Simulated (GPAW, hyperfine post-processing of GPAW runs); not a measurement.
# LiVOF3: isotropic lines and sites in a paramagnetic 7Li spectrum

Calculated values: DFT, revPBE+U, plane-wave PAW, GPAW setups, collinear spin, scalar-relativistic (GPAW), contact and point-dipole shifts scaled to 320 K with Θ = 0 K (a pure Curie law); spin-only moments, above the ordering temperature.

```xyz
12
Lattice="4.7054 0.0000 0.0000 0.3057 5.4432 0.0000 0.0877 2.2151 5.2248" Properties=species:S:1:pos:R:3 pbc="T T T"
V     2.5056    2.7216    0.0000
V     0.0000    0.0000    0.0000
F     4.1278    5.4234    1.7153
F     0.9710    2.2349    3.5095
F     3.3167    2.7272    1.7420
F     1.7822    4.9311    3.4828
F     1.4016    1.2275    0.7464
F     3.6973    6.4308    4.4784
O     1.2554    3.9678    0.5547
O     3.8435    3.6905    4.6701
Li    2.3966    1.1076    2.6124
Li    0.1967    3.8292    2.6124
```

7Li MAS at 11.7 T (193.6 MHz), 20 kHz, 320 K; contact and dipolar shift alone, no orbital or quadrupolar part; lines under 1.5 % of the strongest are left out. Lines of the NMR spectrum (strongest = 100):

```csv
position (ppm),intensity
-229.7,3.8
-126.4,45
-103.7,3.8
-23.1,99
-0.4,44
80.2,23
102.9,100
183.5,12
206.2,23
286.8,1.6
309.5,12
412.8,1.5
```

Q: Find the isotropic shifts among the lines and assign them to the Li sites.

Sidebands are spaced by 103 ppm (the spinning rate over the resonance of 193.6 MHz). An isotropic line need not be the tallest: it is the area-weighted centre of its own family of sidebands, and the one that stays put when the rate is changed. Isotropic shifts: 103 ppm for atom 11 (6 V through links of 96 to 101° (4) and 128 to 135° (4)), reduced anisotropy 212 ppm; -23 ppm for atom 12 (6 V through links of 95 to 103° (4), 122° (2) and 134° (2)), reduced anisotropy 213 ppm. The families' total areas stand as 1:1; where areas are equal the match rests on the calculation.

Wall times in the study that this comes from, which may hold more runs than are used here (GPAW, SCF, LiVOF3, 12 atoms, k-mesh 4×4×4), all on 4 MPI ranks of Arm Neoverse V1, shared host:

| level | cutoff | runs | wall time |
| --- | --- | --- | --- |
| revPBE+U, spin-polarised | 500 eV | 4 | 5.1 to 10 min each |
| LDA+U, spin-polarised | 500 eV | 1 | 7.2 min |
| revPBE+U, spin-polarised | 650 eV | 1 | 17 min |

[Logs are printed without paths, hosts, clocks, repeated set-up lines and the standing remarks that a program may print on its own settings, such as how far it seeks lower states.]

[Hosts, paths, dates, database ids (printed as entryN), source tags and the programs' standing remarks are cut or masked in the printed files.]
